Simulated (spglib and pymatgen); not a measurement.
# CsHS2O7 in P-1

Space group P-1 (No. 2); a = 5.525 Å, b = 8.211 Å, c = 8.898 Å, α = 94.37°, β = 101.95°, γ = 105.79°

```
atom  site  symmetry       x       y       z
----  ----  --------  ------  ------  ------
Cs      2i         1  0.1962  0.8087  0.1369
H       2i         1  0.1813  0.3821  0.3519
S       2i         1  0.5215  0.3626  0.1865
S       2i         1  0.8436  0.1916  0.3844
O       2i         1  0.6129  0.2806  0.3535
O       2i         1  0.8431  0.0966  0.2413
O       2i         1  0.8000  0.1065  0.5151
O       2i         1  0.0928  0.3443  0.4395
O       2i         1  0.3591  0.4571  0.2416
O       2i         1  0.7583  0.4674  0.1558
O       2i         1  0.3801  0.2137  0.0717
```

Problem. Expand the sites to the full conventional cell.

Solution. 22 atoms, in fractional coordinates:

```tsv
atom	x	y	z
Cs	0.1962	0.8087	0.1369
Cs	0.8038	0.1913	0.8631
H	0.1813	0.3821	0.3519
H	0.8187	0.6179	0.6481
S	0.4785	0.6374	0.8135
S	0.5215	0.3626	0.1865
S	0.1564	0.8084	0.6156
S	0.8436	0.1916	0.3844
O	0.3871	0.7194	0.6465
O	0.6129	0.2806	0.3535
O	0.1569	0.9034	0.7587
O	0.8431	0.0966	0.2413
O	0.2000	0.8935	0.4849
O	0.8000	0.1065	0.5151
O	0.0928	0.3443	0.4395
O	0.9072	0.6557	0.5605
O	0.3591	0.4571	0.2416
O	0.6409	0.5429	0.7584
O	0.2417	0.5326	0.8442
O	0.7583	0.4674	0.1558
O	0.3801	0.2137	0.0717
O	0.6199	0.7863	0.9283
```

Structure: Materials Project mp-1190463, relaxed with DFT. By spglib and pymatgen, symprec 0.01 Å.
